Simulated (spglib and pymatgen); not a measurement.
LiFeF₄ structure problem

Space group C2/m (No. 12); a = 12.839 Å, b = 3.923 Å, c = 6.609 Å, α = 90.00°, β = 108.42°, γ = 90.00°

```csv
atom,site,symmetry,x,y,z
Li,4i,m,0.1922,0.0000,0.7999
Fe,4i,m,0.1090,0.0000,0.2066
F,4i,m,0.0531,0.0000,0.8727
F,4i,m,0.1416,0.0000,0.4987
F,4i,m,0.2502,0.0000,0.1573
F,4i,m,0.1180,0.5000,0.1914
```

Question: Compute the powder pattern for Mo Kα radiation (λ = 0.71073 Å).

Answer: Simulated powder pattern, Mo Kα, λ = 0.71073 Å (kinematic, ideal powder, no thermal factors, no anomalous dispersion; the 30 strongest lines at most, above 1 %, up to 2θ = 45°):

```csv
2θ (°),I/Imax (%),hkl
6.50,28,(001)
7.72,100,(-2 0 1)
10.71,30,(201)
10.92,77,(110)
12.16,21,(-1 1 1)
13.02,20,(002)
13.25,5.9,(111)
13.40,25,(400)
14.47,6.4,(310)
14.51,8.0,(-3 1 1)
17.82,7.0,(112)
18.57,5.4,(-2 0 3)
19.12,29,(-6 0 1)
19.58,26,(003)
19.77,6.8,(510)
20.88,31,(020)
21.51,14,(-1 1 3)+(402)
22.29,12,(-2 2 1)
23.29,5.8,(-6 0 3)
23.52,6.8,(221)
24.68,6.4,(022)
24.72,19,(-7 1 1)
24.89,12,(420)+(-2 0 4)
25.39,6.5,(-4 0 4)
26.92,6.4,(313)
27.38,6.9,(602)
28.46,15,(-6 2 1)
28.77,14,(023)
31.14,6.0,(-7 1 4)
34.68,5.5,(622)
```

Structure: Materials Project mp-1176693, relaxed with DFT. Analysis: spglib and pymatgen, 0.01 Å.
